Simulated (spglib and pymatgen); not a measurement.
Sn2Au structure problem

```cif
data_Au8Sn16
_chemical_formula_sum 'Sn16 Au8'
_space_group_name_H-M_alt 'Pbca'
_space_group_IT_number 61
_space_group_name_Hall '-P 2ac 2ab'
_cell_length_a 6.95608
_cell_length_b 7.06648
_cell_length_c 12.03626
_cell_angle_alpha 90.000
_cell_angle_beta 90.000
_cell_angle_gamma 90.000
loop_
_atom_site_label
_atom_site_type_symbol
_atom_site_symmetry_multiplicity
_atom_site_Wyckoff_symbol
_atom_site_fract_x
_atom_site_fract_y
_atom_site_fract_z
_atom_site_occupancy
Sn1 Sn 8 c 0.37112 0.01900 0.17382 1
Sn2 Sn 8 c 0.35571 0.24298 0.41234 1
Au1 Au 8 c 0.48977 0.38297 0.11877 1
```

Question: List the strongest reflections for Cu Kα radiation (λ = 1.54184 Å).

Answer: Simulated powder pattern, Cu Kα, λ = 1.54184 Å (kinematic, ideal powder, no thermal factors, no anomalous dispersion; the 30 strongest lines at most, above 1 %, up to 2θ = 90°):

```json
[
 {"2θ (°)": "19.36", "I/Imax (%)": "61", "hkl": "(111)"},
 {"2θ (°)": "23.25", "I/Imax (%)": "42", "hkl": "(112)"},
 {"2θ (°)": "25.61", "I/Imax (%)": "40", "hkl": "(200)"},
 {"2θ (°)": "26.29", "I/Imax (%)": "31", "hkl": "(021)"},
 {"2θ (°)": "28.61", "I/Imax (%)": "51", "hkl": "(210)"},
 {"2θ (°)": "29.31", "I/Imax (%)": "31", "hkl": "(022)+(121)"},
 {"2θ (°)": "29.57", "I/Imax (%)": "39", "hkl": "(211)"},
 {"2θ (°)": "29.69", "I/Imax (%)": "100", "hkl": "(004)"},
 {"2θ (°)": "32.07", "I/Imax (%)": "82", "hkl": "(122)"},
 {"2θ (°)": "32.42", "I/Imax (%)": "41", "hkl": "(104)"},
 {"2θ (°)": "33.80", "I/Imax (%)": "33", "hkl": "(023)"},
 {"2θ (°)": "37.03", "I/Imax (%)": "44", "hkl": "(221)"},
 {"2θ (°)": "39.60", "I/Imax (%)": "31", "hkl": "(204)"},
 {"2θ (°)": "41.15", "I/Imax (%)": "30", "hkl": "(131)"},
 {"2θ (°)": "41.68", "I/Imax (%)": "35", "hkl": "(311)"},
 {"2θ (°)": "41.70", "I/Imax (%)": "14", "hkl": "(214)"},
 {"2θ (°)": "41.71", "I/Imax (%)": "56", "hkl": "(115)"},
 {"2θ (°)": "42.89", "I/Imax (%)": "39", "hkl": "(223)"},
 {"2θ (°)": "43.25", "I/Imax (%)": "94", "hkl": "(132)"},
 {"2θ (°)": "43.76", "I/Imax (%)": "71", "hkl": "(312)"},
 {"2θ (°)": "46.58", "I/Imax (%)": "28", "hkl": "(133)"},
 {"2θ (°)": "47.06", "I/Imax (%)": "38", "hkl": "(313)"},
 {"2θ (°)": "48.98", "I/Imax (%)": "14", "hkl": "(116)"},
 {"2θ (°)": "52.45", "I/Imax (%)": "21", "hkl": "(026)"},
 {"2θ (°)": "58.61", "I/Imax (%)": "16", "hkl": "(240)"},
 {"2θ (°)": "59.77", "I/Imax (%)": "15", "hkl": "(421)"},
 {"2θ (°)": "67.07", "I/Imax (%)": "19", "hkl": "(244)"},
 {"2θ (°)": "73.32", "I/Imax (%)": "14", "hkl": "(119)"},
 {"2θ (°)": "76.93", "I/Imax (%)": "22", "hkl": "(440)"},
 {"2θ (°)": "84.56", "I/Imax (%)": "18", "hkl": "(444)"}
]
```

Coordinates from mp-1462 of the Materials Project (computed, not measured). Worked out with spglib and pymatgen to 0.01 Å.
